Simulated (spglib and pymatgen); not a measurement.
Film: Lu2Au, Pnma (No. 62), a = 6.9262 Å, b = 4.8097 Å, c = 8.6676 Å, α = β = γ = 90.00°.

Substrate: InP, F-43m (No. 216), a = b = c = 5.9039 Å, α = β = γ = 90.00°; face (110).

Find a small coincidence cell for low-index faces of Lu2Au on InP (110), and its misfit.

This is not unique; one that fits is lattice matching after Zur and McGill, cells up to 250 Å², about 3 % in length and 1 % in angle, strain as put on the film; geometry alone, chemistry at the interface ignored.

| film face | film meshes | substrate meshes | area (Å²) | side 1 (Å) | side 2 (Å) | angle (°) | strain 1 (%) | strain 2 (%) |
|---|---|---|---|---|---|---|---|---|
| (100) | none | – | – | – | – | – | – | – |
| (010) | none | – | – | – | – | – | – | – |
| (001) | 6 | 8 | 197.2 | 14.46 | 14.46 | 70.5 | +0.2 | -1.4 |
| (110) | 2 | 6 | 147.9 | 8.35 | 17.71 | 90.0 | -1.0 | +2.2 |

InP: The structure is the DFT-relaxed one (GGA, GGA+U or r2SCAN) of Materials Project entry mp-20351.

Coordinates from mp-1101816 of the Materials Project (computed, not measured). Analysis: spglib and pymatgen, 0.01 Å.
